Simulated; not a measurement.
**Worked example: self-consistent single point of a (111) slab of ZrB2 (cut from a parent of space group no. 191; 15 atoms in the cell) in the unnamed code**

Method: PBE, PAW files (plane waves; the unnamed code).

Input:

Input for the unnamed code:
```yaml
# ZrB2
crystal:
  lattice:
    - [5.404560, 0.000000, 0.000000]
    - [2.702280, 3.831490, 0.000000]
    - [0.000000, 0.000000, 20.509300]
  atoms:
    - { symbol: Zr, position: [0.212139, 0.991609, 0.376576] }
    - { symbol: Zr, position: [0.795043, 0.825802, 0.447104] }
    - { symbol: Zr, position: [0.377947, 0.659994, 0.517633] }
    - { symbol: Zr, position: [0.960850, 0.494187, 0.588162] }
    - { symbol: Zr, position: [0.543754, 0.328380, 0.658691] }
    - { symbol: B, position: [0.087354, 0.574513, 0.341309] }
    - { symbol: B, position: [0.754021, 0.574513, 0.341309] }
    - { symbol: B, position: [0.670258, 0.408705, 0.411838] }
    - { symbol: B, position: [0.336924, 0.408705, 0.411838] }
    - { symbol: B, position: [0.253161, 0.242898, 0.482367] }
    - { symbol: B, position: [0.919828, 0.242898, 0.482367] }
    - { symbol: B, position: [0.836065, 0.077091, 0.552896] }
    - { symbol: B, position: [0.502732, 0.077091, 0.552896] }
    - { symbol: B, position: [0.418969, 0.911283, 0.623429] }
    - { symbol: B, position: [0.085635, 0.911283, 0.623429] }
basis:
  ecutwfc: 420.0
kpoints:
  mp_grid: { grid: [7, 7, 1] }
hamiltonian:
  xc: pbe
  pseudopotentials: { paw: { folder: ./paw }, kind: paw }
scf:
  occupations: { method: methfessel_paxton, width: 0.272 }
output:
  forces: true
  eigenvalues: true
  stress: true
```

The program printed (abridged):

```
WARN the atoms were moved onto the symmetric positions of the space group found under crystal.symmetry.tolerance 1.0e-5 (fractional …
WARN dft: RAYON_NUM_THREADS=1 ignored (pool sized by the plan → 1); use --threads N
Pseudopotentials: kind: paw
Pseudopotential: Zr, paw, valence charge 12
Pseudopotential: B, paw, valence charge 3
Crystal: 15 atoms, lattice volume = 424.697 Å³
Basis set: ecut = 420 eV, 8269 PW (Γ), exchange–correlation on 80×64×288 points (8 copies of the dense FFT grid, shifted against one another)
Bands: 60, of which v1, the nominal top of the filled ones, is band 45 counted from 1 (44 counted from 0)
Symmetry: 2 space group operations
Space group: Cm (ITA 8), of the structure as read, at distance tolerance 7.5e-5 Å
k-points: 16 of 49 (time reversal used)
Initial density: superposition of atomic densities (neutral atoms: chi_scale 0, normalization atom)
Initial wavefunctions: pseudopotential atomic-orbital guess
Eigensolver: davidson
Functional: x = pbe(κ = 0.804, μ = 0.2195149727645171), c = pbe(β = 0.06672455060314922)
SCF iter   1: F=—  HF=-22496.672776 eV  |F-HF|=—  |Δ(HF+E_count)|=         —  Δρ=5.39e-2  dr2=5.86e1  ethr=3.10e-3  ⟨swp⟩=6.6  Hψ=4655  notcnv=0
all-band conjugate gradients solve this SCF's bands
preconditioner: auto → LDOS
SCF iter   2: F=—  HF=-22492.565976 eV  |F-HF|=—  |Δ(HF+E_count)|=    4.11e0  S|Δr|=    0.00e0  Δρ=6.51e-2  dr2=2.21e2  ethr=3.10e-3  ⟨swp⟩=9.6  Hψ=3993  notcnv=0  defer=117  recentre
SCF iter   3: F=—  HF=-22485.835427 eV  |F-HF|=—  |Δ(HF+E_count)|=    6.73e0  S|Δr|=    0.00e0  Δρ=1.91e-2  dr2=1.27e1  ethr=3.10e-3  ⟨swp⟩=6.4  Hψ=3311  notcnv=0  defer=56
SCF iter   4: F=—  HF=-22484.000091 eV  |F-HF|=—  |Δ(HF+E_count)|=    1.84e0  S|Δr|=    0.00e0  Δρ=6.23e-3  dr2=1.47e0  ethr=3.10e-3  ⟨swp⟩=4.5  Hψ=2005  notcnv=0  defer=87
SCF iter   5: F=—  HF=-22483.882683 eV  |F-HF|=—  |Δ(HF+E_count)|=   1.17e-1  S|Δr|=    0.00e0  Δρ=2.96e-3  dr2=3.84e-1  ethr=1.64e-3  ⟨swp⟩=1.9  Hψ=1141  notcnv=0  defer=87
SCF iter   6: F=—  HF=-22483.854424 eV  |F-HF|=—  |Δ(HF+E_count)|=   2.83e-2  S|Δr|=    0.00e0  Δρ=9.04e-4  dr2=1.98e-2  ethr=4.27e-4  ⟨swp⟩=2.3  Hψ=1057  notcnv=0  defer=85
SCF iter   7: F=—  HF=-22483.854377 eV  |F-HF|=—  |Δ(HF+E_count)|=   4.70e-5  S|Δr|=    0.00e0  Δρ=3.79e-4  dr2=3.50e-3  ethr=2.20e-5  ⟨swp⟩=2.4  Hψ=1737  notcnv=0  defer=79
SCF iter   8: F=—  HF=-22483.854102 eV  |F-HF|=—  |Δ(HF+E_count)|=   2.75e-4  S|Δr|=    0.00e0  Δρ=1.41e-4  dr2=1.08e-3  ethr=3.89e-6  ⟨swp⟩=3.1  Hψ=1666  notcnv=0  defer=79
SCF iter   9: F=—  HF=-22483.854049 eV  |F-HF|=—  |Δ(HF+E_count)|=   5.26e-5  S|Δr|=    0.00e0  Δρ=5.61e-5  dr2=2.17e-4  ethr=1.20e-6  ⟨swp⟩=1.2  Hψ=982  notcnv=0  defer=78
SCF iter  10: F=—  HF=-22483.854039 eV  |F-HF|=—  |Δ(HF+E_count)|=   1.08e-5  S|Δr|=    0.00e0  Δρ=1.10e-5  dr2=9.16e-7  ethr=2.42e-7  ⟨swp⟩=1.9  Hψ=1131  notcnv=0  defer=78
SCF iter  11: F=—  HF=-22483.854076 eV  |F-HF|=—  |Δ(HF+E_count)|=   3.75e-5  S|Δr|=    0.00e0  Δρ=4.89e-6  dr2=2.54e-7  ethr=1.02e-9  ⟨swp⟩=3.2  Hψ=2165  notcnv=0  defer=78
SCF iter  12: F=-22483.854076 eV  HF=-22483.854076 eV  |F-HF|=2.65e-8  |Δ(HF+E_count)|=   5.72e-8  S|Δr|=    0.00e0  Δρ=1.62e-6  dr2=4.36e-8  ethr=1.11e-10  ⟨swp⟩=28.3  Hψ=7300  notcnv=0
SCF 1 converged in 12 iterations: F = -22483.854076 eV  dr2 = 4.36e-8
SCF converged after 12 iterations
Stability not checked (fill_not_monotonic)
Free energy (F): -22483.854076 eV
Harris-Foulkes:  -22483.854076 eV  (|F-HF|=2.65e-8)
Internal energy: -22483.857349 eV  (E = F + TS)
E sigma→0 (E₀):  -22483.854894 eV
Entropy (-TS):   0.003273 eV (0.218 meV/atom)
Fermi energy:    3.009537 eV
Step filling:    the computed levels leave a gap of 0.0696 eV = 0.3 smearing widths
--- Per-component energies (eV) ---
  E_band       = -1214.634313
  E_kinetic    = 2069.278866
  E_local      = -52893.484719  (includes V_loc(G=0)·N_el)
  E_nonlocal   = 451.666688
  E_hartree    = 25478.533646
  E_xc         = -1102.902195
  E_vxc        = -1301.956652  (∫ρ·V_xc dr)
  E_paw        = -15600.605129  (= ΣΔE_a)
  E_vpaw       = -497.225954  (= ΣTr[D̂ρ^β])
  E_aug_tail   = -0.000058  (compensation charges beyond the density's cutoff)
  E_ewald      = 19113.655552
  E_smearing   = 0.003273  (= −TS)
  E_closure    = 0.000000  (closes the sum)
  Σ components = -22483.854076   (vs F -22483.854076, Δ=0.00e0)
--- Forces (eV/Å), atoms counted from 1 ---
  atom   1  Zr     0.00000000     0.72594982    -1.40732649
  atom   2  Zr     0.00000000     0.37908778    -0.34047223
  atom   3  Zr     0.00000000    -0.00069570     0.18280109
  atom   4  Zr     0.00000000     0.06952446     0.85234805
  atom   5  Zr     0.00000000    -0.39065314    -0.91275031
  atom   6  B     -2.56024135    -0.63208969     1.58276471
  atom   7  B      2.56024135    -0.63208969     1.58276471
  atom   8  B     -0.04148750     0.30673015    -0.81232122
  atom   9  B      0.04148750     0.30673015    -0.81232122
  atom  10  B     -0.20447418     0.05838030    -0.11856369
  atom  11  B      0.20447418     0.05838030    -0.11856369
  atom  12  B     -0.15156575     0.01449243     0.35368312
  atom  13  B      0.15156575     0.01449243     0.35368312
  atom  14  B     -0.36535615    -0.13917926    -0.19282189
  atom  15  B      0.36535615    -0.13917926    -0.19282189
  max |Σ_I F_I| component: 1.19e-4 eV/Å
--- Stress (GPa, compression-positive) ---
        0.129014       0.000000       0.000000
        0.000000      -0.909312      -0.416962
        0.000000      -0.416962      -1.887634
  P = ⅓ Tr σ = -0.8893 GPa (-8.893 kbar)
  The stress holds the Pulay correction. Without it, at fixed plane waves, as pw.x and ABINIT print it: P = -0.9249 GPa
--- Band table (eV; the first three rows and the last of 16) ---
  k-point 0: bands = ["-46.1026", "-45.2692", "-45.0847", "-44.9730", "-44.9025", "-24.3948", "-24.1068", "-24.0741", "-23.5713", "-23.5366", "-23.3935", "-23.3426", "-23.3335", "-23.3163", "-23.2536", "-23.2090", "-23.0906", "-23.0182", "-22.9124", [...]
  k-point 1: bands = ["-46.1024", "-45.2686", "-45.0834", "-44.9730", "-44.9040", "-24.3955", "-24.1102", "-24.0785", "-23.5809", "-23.5407", "-23.4055", "-23.3564", "-23.3457", "-23.3342", "-23.2748", "-23.1480", "-23.0946", "-23.0161", "-22.9071", [...]
  k-point 2: bands = ["-46.1020", "-45.2675", "-45.0804", "-44.9728", "-44.9077", "-24.3971", "-24.1178", "-24.0896", "-23.6017", "-23.5578", "-23.4678", "-23.3906", "-23.3525", "-23.3346", "-23.2408", "-23.1200", "-23.0870", "-23.0119", "-22.8956", [...]
  k-point 15: bands = ["-46.1012", "-45.2641", "-45.0699", "-44.9706", "-44.9255", "-24.4149", "-24.0992", "-24.0807", "-23.6278", "-23.5266", "-23.4898", "-23.3857", "-23.3785", "-23.2405", "-23.2150", "-23.1363", "-23.0838", "-22.9909", [...]
```

The run converged in 12 iterations.

The starting cell comes from a database of computed structures (which also holds hypothetical and non-ambient phases and stackings), without a prior relaxation at this level. The slab is cut from that crystal, and its faces are unrelaxed. Its lattice was rescaled in the plane by a random factor within 2.5 % of one. Spin polarisation is off, though cut faces can carry moments; the slab shows no gap. The two faces of this cut differ, and no dipole correction was used. Forces in this geometry exceed 1 eV/Å.

Cost on one core of a shared machine: roughly 30 s.
